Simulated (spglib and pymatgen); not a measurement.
Given:

```cif
data_N2Zn2Zr6
_chemical_formula_sum 'Zr6 Zn2 N2'
_space_group_name_H-M_alt 'P 1'
_space_group_IT_number 1
_cell_length_a 5.98227
_cell_length_b 5.98227
_cell_length_c 8.88908
_cell_angle_alpha 90.000
_cell_angle_beta 90.000
_cell_angle_gamma 147.437
loop_
_space_group_symop_operation_xyz
  'x, y, z'
loop_
_atom_site_label
_atom_site_type_symbol
_atom_site_fract_x
_atom_site_fract_y
_atom_site_fract_z
_atom_site_occupancy
Zr1 Zr 0.62636 0.37364 0.04906 1
Zr2 Zr 0.37364 0.62636 0.95094 1
Zr3 Zr 0.37364 0.62636 0.54906 1
Zr4 Zr 0.62636 0.37364 0.45094 1
Zr5 Zr 0.94985 0.05015 0.25000 1
Zr6 Zr 0.05015 0.94985 0.75000 1
Zn1 Zn 0.25534 0.74466 0.25000 1
Zn2 Zn 0.74466 0.25534 0.75000 1
N1 N 0.00000 0.00000 0.00000 1
N2 N 0.00000 0.00000 0.50000 1
```

Q: Reduce this cell to its standard setting and name the space group.

A: Orthorhombic, point group mmm, Pearson symbol oS20; the primitive cell holds 10 atoms. Sites, in one of the equivalent choices of origin:

Space group Cmcm (No. 63); a = 3.3544 Å, b = 11.4847 Å, c = 8.8891 Å, α = 90.00°, β = 90.00°, γ = 90.00°

```
atom  site  symmetry       x       y       z
----  ----  --------  ------  ------  ------
Zr      8f       m..  0.0000  0.6264  0.0491
Zr      4c       m2m  0.0000  0.0502  0.7500
Zn      4c       m2m  0.0000  0.2553  0.2500
N       4a     2/m..  0.0000  0.0000  0.0000
```

Structure: Materials Project mp-1014226, relaxed with DFT. (spglib and pymatgen; tolerance 0.01 Å.)
